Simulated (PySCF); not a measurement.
trifluoroiodomethane (CF₃I), SMILES FC(F)(F)I. Atoms are numbered in the order given.

```xyz
5

F     -1.0783    -0.6225    -1.6548
C      0.0000     0.0000    -1.2011
F      1.0783    -0.6225    -1.6548
F      0.0000     1.2451    -1.6548
I      0.0000     0.0000     0.9790
```

Geometry optimised at r2SCAN-D4/def2-SVP. The def2 effective core potentials stand for the cores of I; spin–orbit coupling is left out.

The numbers are results of PBE/def2-TZVP in PySCF, not measurements.

ESP charges are fitted to the potential on shells at 1.4 to 2.0 van der Waals radii. Atomic charges (e):

| atom | ESP fit | Löwdin |
|---|---|---|
| F1 | 0.02 | 0.24 |
| C2 | -0.08 | -0.98 |
| F3 | 0.02 | 0.24 |
| F4 | 0.01 | 0.24 |
| I5 | 0.03 | 0.27 |

Computed Mayer and Wiberg (Löwdin basis) orders of the bonds:
```tsv
bond	Mayer	Wiberg
F1–C2	1.19	1.86
C2–F3	1.19	1.86
C2–F4	1.19	1.86
C2–I5	1.03	1.42
```
